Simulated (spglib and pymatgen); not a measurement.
# NaDyO2 in I4₁/amd

Space group I4₁/amd, origin choice 1 (No. 141); a = 4.5848 Å, b = 4.5848 Å, c = 10.2515 Å, α = 90.00°, β = 90.00°, γ = 90.00°

```json
[
 {"atom": "Na", "site": "4a", "symmetry": "-4m2", "x": "0.0000", "y": "0.0000", "z": "0.0000"},
 {"atom": "Dy", "site": "4b", "symmetry": "-4m2", "x": "0.0000", "y": "0.0000", "z": "0.5000"},
 {"atom": "O", "site": "8e", "symmetry": "2mm.", "x": "0.0000", "y": "0.0000", "z": "0.2777"}
]
```

In the conventional cell, repeated periodically, the Na atom at (0.0000, 0.0000, 0.0000) of the first cell is removed; no atom relaxes.

Problem. Which space group has the crystal after this change?

Solution. Tetragonal, point group -42m (order 8, from 16), Pearson symbol tP15. Sites in one of the equivalent settings:

Space group P-4m2 (No. 115); a = b = 4.585 Å, c = 10.252 Å, α = β = γ = 90.00°

| atom | site | symmetry | x | y | z |
|---|---|---|---|---|---|
| Na | 2g | 2mm. | 0.0000 | 0.5000 | 0.2500 |
| Dy | 1b | -4m2 | 0.5000 | 0.5000 | 0.0000 |
| Dy | 2g | 2mm. | 0.5000 | 0.0000 | 0.2500 |
| O | 2g | 2mm. | 0.5000 | 0.0000 | 0.4723 |
| O | 2f | 2mm. | 0.5000 | 0.5000 | 0.2223 |
| O | 2e | 2mm. | 0.0000 | 0.0000 | 0.2777 |
| O | 2g | 2mm. | 0.5000 | 0.0000 | 0.0277 |
| Na | 1c | -4m2 | 0.5000 | 0.5000 | 0.5000 |
| Dy | 1d | -4m2 | 0.0000 | 0.0000 | 0.5000 |

Structure: Materials Project mp-755883, relaxed with DFT. Worked out with spglib and pymatgen to 0.01 Å.
